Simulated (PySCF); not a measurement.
Gas-phase reaction: 2 BaCl2 + Br2 ⇌ 2 BaBr + 2 Cl2

Method: PySCF energies plus ideal-gas RRHO corrections (1 bar). 'Table' is the NASA 1993 thermochemical table (part measured, part estimated). S°(298 K) at PBE0/def2-TZVP differs from the NASA 1993 table for BaCl2 (-5 J/mol/K); whether the harmonic model or the table's entry is off was not settled. † marks an energy on the PBE0/def2-TZVP geometry and frequencies; other levels use their own. MP2 and CCSD(T) freeze the core. Open shells (unrestricted): BaBr (multiplicity 2); the rest are closed-shell singlets. Ba: scalar-relativistic def2 core potential, no spin-orbit coupling. Br: all electrons, no relativistic terms. MP2 isn't extrapolated to the basis-set limit; its ΔH°(298 K) is 741.6 kJ in def2-SVP and 761.9 kJ in def2-TZVPP. CCSD(T) isn't extrapolated to the basis-set limit; its ΔH°(298 K) is 723.5 kJ in def2-SVP and 745.8 kJ in def2-TZVPP. The harmonic model lacks anharmonicity and excited electronic states, which grow with temperature; levels with a mode under 35 cm⁻¹ are left out. Soft modes under 120 cm⁻¹ make the harmonic entropy rough for BaCl2. The table's entry may be an old estimate for BaCl2, BaBr (not checked at source).

| level | ΔH°(298 K), kJ | minus table | ΔG°(1800 K), kJ |
|---|---|---|---|
| table | 745.4 | - | 591.3 |
| CCSD(T)/def2-SVP† | 723.5 | -21.9 | 552.4 |
| MP2/def2-TZVPP† | 761.9 | 16.5 | 590.7 |
| PBE0/def2-TZVP | 748.2 | 2.8 | 577.1 |
| r2SCAN/def2-TZVP† | 776.3 | 30.9 | 605.2 |
| ωB97X-V/def2-TZVP† | 789.2 | 43.8 | 618.1 |
